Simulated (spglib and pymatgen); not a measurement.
```cif
data_Fe2Se4
_chemical_formula_sum 'Fe2 Se4'
_space_group_name_H-M_alt 'Pnnm'
_space_group_IT_number 58
_space_group_name_Hall '-P 2 2n'
_cell_length_a 4.77959
_cell_length_b 5.75626
_cell_length_c 3.58090
_cell_angle_alpha 90.000
_cell_angle_beta 90.000
_cell_angle_gamma 90.000
loop_
_atom_site_label
_atom_site_type_symbol
_atom_site_symmetry_multiplicity
_atom_site_Wyckoff_symbol
_atom_site_fract_x
_atom_site_fract_y
_atom_site_fract_z
_atom_site_occupancy
Fe1 Fe 2 a 0.00000 0.00000 0.00000 1
Se1 Se 4 g 0.21326 0.36977 0.00000 1
```

Question: Do the factor-group analysis of the Γ-point phonons.

Answer: Point group mmm, 6 atoms in the primitive cell, 18 modes. Γ = 2Ag + 2B1g + B2g + B3g + 2Au + 2B1u + 4B2u + 4B3u. Acoustic: B1u + B2u + B3u. IR active: B1u + 3B2u + 3B3u. Raman active: 2Ag + 2B1g + B2g + B3g. Silent: 2Au. (Labels as in phonopy's character tables, standard setting.)

Structure: Materials Project mp-760, relaxed with DFT. By spglib and pymatgen, symprec 0.01 Å.
